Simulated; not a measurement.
Molecule: SiBr$_{3}$, charge 0, multiplicity 2. It need not be the lowest isomer of its formula. SMILES: Br[Si](Br)Br
Structure (B3LYP-D3(BJ)/def2-TZVP minimum search):
```
Si
Br 1 2.2351
Br 1 2.2351 2 109.89
Br 1 2.2351 2 109.89 3 121.04
```
Charge 0, spin multiplicity 2.

Computed values are from the program. Correlated levels leave the core frozen unless marked. Open shells are spin-unrestricted. No spin-orbit coupling. Frozen are the shells of the preceding noble gas and the d and f shells that filled before the atom's block. No relativistic terms. CBS marks a two-point X^-3 extrapolation of the correlation energy; Hartree-Fock from the larger set.

Task: What is the dipole moment at CCSD(T)/def2-SVPD?

Result: 0.46 D.

Task: What is the atomisation energy De at CCSD(T)/CBS(def2-TZVPPD,def2-QZVPPD)?

Result: 982.1 kJ/mol.

Task: What is the total energy at CCSD(T)/CBS(def2-TZVPPD,def2-QZVPPD)?

Result: -8007.2161 Eh.

Task: What is the T1 diagnostic at CCSD/def2-QZVPPD?

Result: 0.014.
